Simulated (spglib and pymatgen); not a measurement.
# Rh$_{2}$O$_{3}$ in R-3c

Space group R-3c, hexagonal axes (No. 167); a = 5.143 Å, b = 5.143 Å, c = 13.887 Å, α = 90.00°, β = 90.00°, γ = 120.00°

```json
[
 {"atom": "Rh", "site": "12c", "symmetry": "3.", "x": "0.0000", "y": "0.0000", "z": "0.1508"},
 {"atom": "O", "site": "18e", "symmetry": ".2", "x": "0.2999", "y": "0.2999", "z": "0.7500"}
]
```

Describe the stacking of atomic layers parallel to (001) and the surface mesh of an ideal cut.

Surface mesh 5.143 Å × 5.143 Å, angle 120.0°, area 22.91 Å². The stacking repeats (up to a lateral shift) every 4.629 Å. Layers (atoms within 0.1 Å grouped), per mesh:

```csv
layer,height (Å),atoms,gap to next (Å)
1,0.00,O3,0.94
2,0.94,Rh,0.44
3,1.38,Rh,0.94
4,2.31,O3,0.94
5,3.25,Rh,0.44
6,3.69,Rh,0.94
```

The structure is the DFT-relaxed one (GGA, GGA+U or r2SCAN) of Materials Project entry mp-542734. Analysis: spglib and pymatgen, 0.01 Å.
